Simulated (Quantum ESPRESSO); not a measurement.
# Electric field gradients in Rb2TiCl6 (changed cell)

```
CELL_PARAMETERS angstrom
      0.00000     4.94648     5.09637
      4.94648     0.00000     5.09637
      4.94648     4.94648     0.00000
ATOMIC_POSITIONS crystal
  Rb 0.25000 0.25000 0.25000
  Rb 0.75000 0.75000 0.75000
  Ti 0.00000 0.00000 0.00000
  Cl 0.76796 0.76796 0.23204
  Cl 0.23204 0.23204 0.76796
  Cl 0.23784 0.76216 0.76216
  Cl 0.76216 0.23784 0.23784
  Cl 0.76216 0.23784 0.76216
  Cl 0.23784 0.76216 0.23784
```
The cell was made here from a computed Materials Project entry: strained by +2 % along the cube axis and by -1 % across it, atoms relaxed (PBE without dispersion, pw.x of a modified build of Quantum ESPRESSO, symmetry kept). The parent is Rb2TiCl6 in Fm-3m; whether this form has been observed was not checked. Stability against distortions was not tested. The run has no spin polarisation.

Convention: |Vzz| is the largest principal value, η_Q = (Vxx − Vyy)/Vzz, |C_Q| = |eQVzz/h|. Cores are frozen. Against all-electron runs on small test molecules, this scheme's |Vzz| missed by −3 to −9 % on Cl. Ti had no test against all-electron runs.

Quadrupole moments taken as inputs (sizes, barn, from the tables of PySCF and pymatgen): ⁸⁵Rb 0.276, ⁴⁷Ti 0.302, ³⁵Cl 0.0817.

**Question.** What do the calculations give at each independent site (field gradients by PBE PAW (JTH datasets; density from pw.x of Quantum ESPRESSO, gradients reconstructed from it by a script), 25 Ha, k-mesh 4×4×4 through Γ)?

**Answer.** 
```
site                    site symmetry  Vzz (a.u.)   η_Q       ∣C_Q∣ (MHz)
----------------------  -------------  ----------  ----  ----------------
Rb (atoms 1, 2)                  -4m2  under 0.02     –  under 1.3 (⁸⁵Rb)
Ti (atom 3)                     4/mmm       0.057  0.00       4.06 (⁴⁷Ti)
Cl1 (atoms 4, 5)                  4mm       0.764  0.00       14.7 (³⁵Cl)
Cl2 (atoms 6, 7, 8, 9)            m2m       0.738  0.08       14.2 (³⁵Cl)
```
